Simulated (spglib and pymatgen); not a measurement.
```cif
data_Ca2Cu2O6Sr2
_chemical_formula_sum 'Sr2 Ca2 Cu2 O6'
_space_group_name_H-M_alt 'Imm2'
_space_group_IT_number 44
_space_group_name_Hall 'I 2 -2'
_cell_length_a 3.42632
_cell_length_b 3.92053
_cell_length_c 12.43753
_cell_angle_alpha 90.000
_cell_angle_beta 90.000
_cell_angle_gamma 90.000
loop_
_space_group_symop_operation_xyz
  'x, y, z'
  '-x, -y, z'
  '-x, y, z'
  'x, -y, z'
  'x+1/2, y+1/2, z+1/2'
  '-x+1/2, -y+1/2, z+1/2'
  '-x+1/2, y+1/2, z+1/2'
  'x+1/2, -y+1/2, z+1/2'
loop_
_atom_site_label
_atom_site_type_symbol
_atom_site_symmetry_multiplicity
_atom_site_Wyckoff_symbol
_atom_site_fract_x
_atom_site_fract_y
_atom_site_fract_z
_atom_site_occupancy
Sr1 Sr 2 b 0.00000 0.50000 0.35127 1
Ca1 Ca 2 b 0.50000 0.00000 0.14691 1
Cu1 Cu 2 b 0.00000 0.50000 0.00013 1
O1 O 2 b 0.00000 0.50000 0.15532 1
O2 O 2 b 0.50000 0.00000 0.33982 1
O3 O 2 a 0.00000 0.00000 0.00655 1
```

Treat the ions as point charges Sr +2, Ca +2, Cu +2, O -2: what are the Madelung potentials and the lattice sum per formula unit?

Ewald energy -126.89 eV per SrCaCuO3 (-12243 kJ/mol). Potentials: Sr (2b) -19.61 V, Ca (2b) -20.71 V, Cu (2b) -23.68 V, O (2b at 0.000, 0.500, 0.155) 19.85 V, O (2b at 0.500, 0.000, 0.340) 20.44 V, O (2a) 22.60 V (zero of potential: the cell average). This is the point-charge term alone, without repulsion, polarisation or covalency.

Coordinates from mp-1218361 of the Materials Project (computed, not measured). Worked out with spglib and pymatgen to 0.01 Å.
